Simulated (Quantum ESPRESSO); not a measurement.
## Worked example: self-consistent single point of FeRe (P1, 2 atoms in the cell) in Quantum ESPRESSO

Level of theory: PBEsol, GBRV 1.5 ultrasoft (PBESOL) pseudopotentials (plane waves; Quantum ESPRESSO).

The input file:

```fortran
&control
   calculation = 'scf',
   prefix = 'scf',
   outdir = './work',
   pseudo_dir = './',
   tprnfor = .true.,
   tstress = .true.,
/
&system
   ibrav = 0,
   nat = 2,
   ntyp = 2,
   ecutwfc = 50,
   ecutrho = 400,
   occupations = 'smearing',
   smearing = 'fermi-dirac',
   degauss = 0.0073499,
/
&electrons
   conv_thr = 1.0d-9,
/
ATOMIC_SPECIES
Fe    55.8450  fe_pbesol_v1.5.uspp.F.UPF
Re   186.2070  re_pbesol_v1.2.uspp.F.UPF
CELL_PARAMETERS angstrom
   2.688710000     0.000000000     0.000000000
  -1.344355000     2.328491000     0.000000000
   0.000000000     0.000000000     4.139930000
ATOMIC_POSITIONS angstrom
Fe    1.316416614    0.749615765    2.038981764
Re    0.027938386    1.578875235    0.030983236
K_POINTS automatic
10 10 6  0 0 0
```

Output (repeated stretches shortened):

```
     G-vector sticks info
     --------------------
     sticks:   dense  smooth     PW     G-vecs:    dense   smooth      PW
     Sum         721     361    109                23653     8327    1459

     bravais-lattice index     =            0
     lattice parameter (alat)  =       5.0809  a.u.
     unit-cell volume          =     174.9074 (a.u.)^3
     number of atoms/cell      =            2
     number of atomic types    =            2
     number of electrons       =        31.00
     number of Kohn-Sham states=           20
     kinetic-energy cutoff     =      50.0000  Ry
     charge density cutoff     =     400.0000  Ry
     scf convergence threshold =      1.0E-09
     mixing beta               =       0.7000
     number of iterations used =            8  plain     mixing
     Exchange-correlation= SLA  PW   PSX  PSC
                           (   1   4  10   8   0   0   0)

     crystal axes: (cart. coord. in units of alat)
               a(1) = (   1.000000   0.000000   0.000000 )
               a(2) = (  -0.500000   0.866025   0.000000 )
               a(3) = (   0.000000   0.000000   1.539746 )

     reciprocal axes: (cart. coord. in units 2 pi/alat)
               b(1) = (  1.000000  0.577350 -0.000000 )
               b(2) = (  0.000000  1.154701  0.000000 )
               b(3) = (  0.000000 -0.000000  0.649458 )

     ./fe_pbesol_v1.5.uspp.F.UPF
     Pseudo is Ultrasoft + core correction, Zval = 16.0
     Using radial grid of  861 points,  6 beta functions with:
     Q(r) pseudized with  8 coefficients,  rinner =    1.000   1.000   1.000
                                                       1.000   1.000

     ./re_pbesol_v1.2.uspp.F.UPF
     Pseudo is Ultrasoft + core correction, Zval = 15.0
     Using radial grid of  981 points,  8 beta functions with:
     Q(r) pseudized with  8 coefficients,  rinner =    1.150   1.150   1.150
                                                       1.150   1.150   1.150
                                                       1.150

     atomic species   valence    mass     pseudopotential
     Fe               16.00    55.84500     Fe( 1.00)
     Re               15.00   186.20700     Re( 1.00)

     No symmetry found

   Cartesian axes

     site n.     atom                  positions (alat units)
         1        Fe     tau(   1) = (   0.4896090   0.2788013   0.7583495  )
         2        Re     tau(   2) = (   0.0103910   0.5872241   0.0115235  )

     number of k points=   304  Fermi-Dirac smearing, width (Ry)=  0.0073

     Number of k-points >= 100: set verbosity='high' to print them.

     Dense  grid:    23653 G-vectors     FFT dimensions: (  36,  36,  50)

     Smooth grid:     8327 G-vectors     FFT dimensions: (  24,  24,  36)

     Initial potential from superposition of free atoms

     starting charge      29.5000, renormalised to      31.0000

     negative rho (up, down):  1.406E-01 0.000E+00

     Self-consistent Calculation

     iteration #  1     ecut=    50.00 Ry     beta= 0.70
     Davidson diagonalization with overlap
     ethr =  1.00E-02,  avg # of iterations =  2.0

     negative rho (up, down):  1.466E-01 0.000E+00

     total energy              =    -439.94652674 Ry
     estimated scf accuracy    <       1.38329215 Ry

     iteration #  2     ecut=    50.00 Ry     beta= 0.70
     Davidson diagonalization with overlap
     ethr =  4.46E-03,  avg # of iterations =  3.0

     negative rho (up, down):  1.487E-01 0.000E+00

     total energy              =    -438.74341655 Ry
     estimated scf accuracy    <      10.55808136 Ry

     iteration #  3     ecut=    50.00 Ry     beta= 0.70
     Davidson diagonalization with overlap
     ethr =  4.46E-03,  avg # of iterations =  3.0

     negative rho (up, down):  1.404E-01 0.000E+00

     total energy              =    -439.67833366 Ry
     estimated scf accuracy    <      14.18188968 Ry

   [... 6 blocks of this kind left out ...]

     iteration # 10     ecut=    50.00 Ry     beta= 0.70
     Davidson diagonalization with overlap
     ethr =  1.06E-09,  avg # of iterations =  2.0

     negative rho (up, down):  1.416E-01 0.000E+00

     total energy              =    -440.56374602 Ry
     estimated scf accuracy    <          8.7E-09 Ry

     iteration # 11     ecut=    50.00 Ry     beta= 0.70
     Davidson diagonalization with overlap
     ethr =  2.80E-11,  avg # of iterations =  2.5

     negative rho (up, down):  1.416E-01 0.000E+00

     End of self-consistent calculation

     Number of k-points >= 100: set verbosity='high' to print the bands.

     the Fermi energy is    21.7399 ev

!    total energy              =    -440.56374602 Ry
     estimated scf accuracy    <          4.9E-10 Ry
     smearing contrib. (-TS)   =      -0.00509768 Ry
     internal energy E=F+TS    =    -440.55864835 Ry

     The total energy is F=E-TS. E is the sum of the following terms:
     one-electron contribution =    -134.87040844 Ry
     hartree contribution      =      87.72537300 Ry
     xc contribution           =     -81.00615285 Ry
     ewald contribution        =    -312.40746006 Ry

     convergence has been achieved in  11 iterations

     negative rho (up, down):  1.416E-01 0.000E+00

     Forces acting on atoms (cartesian axes, Ry/au):

     atom    1 type  1   force =     0.00993832    0.00918590    0.01806610
     atom    2 type  2   force =    -0.00993832   -0.00918590   -0.01806610

     Total force =     0.031923     Total SCF correction =     0.000026

     negative rho (up, down):  1.416E-01 0.000E+00
          total   stress  (Ry/bohr**3)                   (kbar)     P=     -124.17
  -0.00099692  -0.00006907   0.00003680         -146.65      -10.16        5.41
  -0.00006907  -0.00087804   0.00003638          -10.16     -129.16        5.35
   0.00003680   0.00003638  -0.00065741            5.41        5.35      -96.71

   JOB DONE.
```

The run converged in 11 iterations.

The starting cell comes from a database of computed structures (which also holds hypothetical and non-ambient phases and stackings), without a prior relaxation at this level. Its atoms were displaced at random from the sites of space group no. 187. Spin polarisation is off. With a pressure of about -12 GPa the cell is away from its equilibrium volume at this level.

Cost on one core of a shared machine: roughly 3 min.
